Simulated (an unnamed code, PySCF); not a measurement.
Al(H)3(NMe2Et) (C4H14AlN), SMILES CC[N](C)(C)->[AlH3] (connectivity only; charge and spin as stated), neutral, multiplicity 1.

The structure is a stationary point at B3LYP-D3(BJ)/def2-SVP. The isomer is the one that the SMILES or the coordinates give; other isomers of the formula were not compared. One conformer was computed; it need not be the lowest.

Vertical ionisation energy (IE) and electron affinity (EA) in eV. Rows of orbital energies are one-electron estimates. Where ΔSCF, EOM or ADC give a negative EA the extra electron is unbound and the value depends on the basis.

```tsv
level	IE	EA
−ε(HOMO), −ε(LUMO), r2SCAN/def2-TZVP (PySCF)	(withheld)	(withheld)
ΔSCF, PBE0/def2-SVPD (unnamed code), final states of multiplicity 2 and 2	9.44	-1.26
```

Task: Some entries are withheld; supply them. (The exact figures need the calculation; the answer reports its results.)

Result: 
- −ε(HOMO), −ε(LUMO), r2SCAN/def2-TZVP (PySCF), IE: 6.34
- −ε(HOMO), −ε(LUMO), r2SCAN/def2-TZVP (PySCF), EA: -0.19

Task: What vertical singlet–triplet gap does ΔSCF give with PBE0/def2-SVPD (unnamed code)? (The exact figures need the calculation; the answer reports its results.)

Result: 6.32 eV (triplet above singlet where positive).
